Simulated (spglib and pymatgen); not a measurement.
GaH₄NF₄: tetragonal, a = 5.2458 Å, b = 5.2458 Å, c = 12.7118 Å, α = 90.00°, β = 90.00°, γ = 90.00°.

### Question
Give the spacings of the planes (132) and (0 -1 3) and the angle between them.

### Answer
d(132) = 1.605 Å, d(0 -1 3) = 3.296 Å, angle between normals 112.4°; both lie in the zone [11 -3 -1].

### Question
Give the spacings of the planes (-1 -1 2) and (323) and the angle between them.

### Answer
d(-1 -1 2) = 3.204 Å, d(323) = 1.376 Å, angle between normals 129.6°; both lie in the zone [-7 9 1].

### Question
Give the spacings of the planes (212) and (2 -1 1) and the angle between them.

### Answer
d(212) = 2.201 Å, d(2 -1 1) = 2.307 Å, angle between normals 51.9°; both lie in the zone [3 2 -4].

Coordinates from mp-24091 of the Materials Project (computed, not measured). Worked out with spglib and pymatgen to 0.01 Å.
